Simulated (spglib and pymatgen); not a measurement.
Space group Fm-3m (No. 225); a = b = c = 10.4109 Å, α = β = γ = 90.00°

```tsv
atom	site	symmetry	x	y	z
V	8c	-43m	0.2500	0.2500	0.2500
Co	4a	m-3m	0.0000	0.0000	0.0000
Co	32f	.3m	0.3803	0.3803	0.3803
Co	48h	m.m2	0.0000	0.1690	0.1690
B	24e	4m.m	0.0000	0.0000	0.2748
```

How many optical modes are there at Γ, of which symmetry, and which show in IR and Raman spectra?

Point group m-3m, 29 atoms in the primitive cell, 87 modes. Γ = 3A1g + A2g + 4Eg + 4T1g + 6T2g + 2A2u + 2Eu + 9T1u + 4T2u. Acoustic: T1u. IR active: 8T1u. Raman active: 3A1g + 4Eg + 6T2g. Silent: A2g + 4T1g + 2A2u + 2Eu + 4T2u. (Labels as in phonopy's character tables, standard setting.)

Structure: Materials Project mp-1193908, relaxed with DFT. Worked out with spglib and pymatgen to 0.01 Å.
